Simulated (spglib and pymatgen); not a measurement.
This cell was written in a non-standard basis with a shifted origin.

```yaml
crystal:
  lattice:
    - [1.77966, -3.08247, 40.10720]
    - [-1.77966, 3.08247, 0.00000]
    - [-5.33899, 3.08247, 40.10720]
  atoms:
    - { symbol: Mo, position: [0.19190, 0.11834, 0.45714] }
    - { symbol: Mo, position: [0.67066, 0.59711, 0.79047] }
    - { symbol: Mo, position: [0.56760, 0.49404, 0.45714] }
    - { symbol: Te, position: [0.95880, 0.88524, 0.45714] }
    - { symbol: Te, position: [0.81336, 0.73981, 0.79047] }
    - { symbol: Te, position: [0.42510, 0.35154, 0.45714] }
    - { symbol: Te, position: [0.04920, 0.97564, 0.45714] }
    - { symbol: Te, position: [0.90376, 0.83021, 0.79047] }
    - { symbol: Te, position: [0.33440, 0.26084, 0.45714] }
    - { symbol: Te, position: [0.27946, 0.20591, 0.79047] }
    - { symbol: Te, position: [0.18906, 0.11551, 0.79047] }
    - { symbol: W, position: [0.04646, 0.97291, 0.79047] }
```

### Question
Reduce this cell to its standard setting and name the space group.

### Answer
Trigonal, point group 3m, Pearson symbol hP12; the primitive cell holds 12 atoms. Sites, in one of the equivalent choices of origin:

Space group P3m1 (No. 156); a = 3.5593 Å, b = 3.5593 Å, c = 40.1072 Å, α = 90.00°, β = 90.00°, γ = 120.00°

| atom | site | symmetry | x | y | z |
|---|---|---|---|---|---|
| Te | 1a | 3m. | 0.0000 | 0.0000 | 0.3270 |
| Te | 1a | 3m. | 0.0000 | 0.0000 | 0.7027 |
| Te | 1b | 3m. | 0.3333 | 0.6667 | 0.0487 |
| Te | 1b | 3m. | 0.3333 | 0.6667 | 0.4243 |
| Te | 1b | 3m. | 0.3333 | 0.6667 | 0.1391 |
| Te | 1b | 3m. | 0.3333 | 0.6667 | 0.5150 |
| Te | 1a | 3m. | 0.0000 | 0.0000 | 0.2366 |
| Te | 1a | 3m. | 0.0000 | 0.0000 | 0.6123 |
| Mo | 1a | 3m. | 0.0000 | 0.0000 | 0.0939 |
| Mo | 1b | 3m. | 0.3333 | 0.6667 | 0.2818 |
| Mo | 1b | 3m. | 0.3333 | 0.6667 | 0.6575 |
| W | 1a | 3m. | 0.0000 | 0.0000 | 0.4697 |

Coordinates from mp-1030155 of the Materials Project (computed, not measured). (spglib and pymatgen; tolerance 0.01 Å.)
